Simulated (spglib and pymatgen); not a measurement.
```cif
data_Cu12S8Tl2
_chemical_formula_sum 'Tl2 Cu12 S8'
_space_group_name_H-M_alt 'I4/mmm'
_space_group_IT_number 139
_space_group_name_Hall '-I 4 2'
_cell_length_a 3.92580
_cell_length_b 3.92580
_cell_length_c 24.11324
_cell_angle_alpha 90.000
_cell_angle_beta 90.000
_cell_angle_gamma 90.000
loop_
_atom_site_label
_atom_site_type_symbol
_atom_site_symmetry_multiplicity
_atom_site_Wyckoff_symbol
_atom_site_fract_x
_atom_site_fract_y
_atom_site_fract_z
_atom_site_occupancy
Tl1 Tl 2 a 0.00000 0.00000 0.00000 1
Cu1 Cu 4 d 0.00000 0.50000 0.25000 1
Cu2 Cu 8 g 0.00000 0.50000 0.12931 1
S1 S 4 e 0.00000 0.00000 0.41903 1
S2 S 4 e 0.00000 0.00000 0.19447 1
```

**Question.** Describe the stacking of atomic layers parallel to (100) and the surface mesh of an ideal cut.

**Answer.** Surface mesh 3.926 Å × 24.113 Å, angle 90.0°, area 94.66 Å². The stacking repeats (up to a lateral shift) every 1.963 Å. Layers (atoms within 0.1 Å grouped), per mesh:

```csv
layer,height (Å),atoms,gap to next (Å)
1,0.00,Cu6 S4 Tl,1.96
```

Structure: Materials Project mp-557929, relaxed with DFT. Worked out with spglib and pymatgen to 0.01 Å.
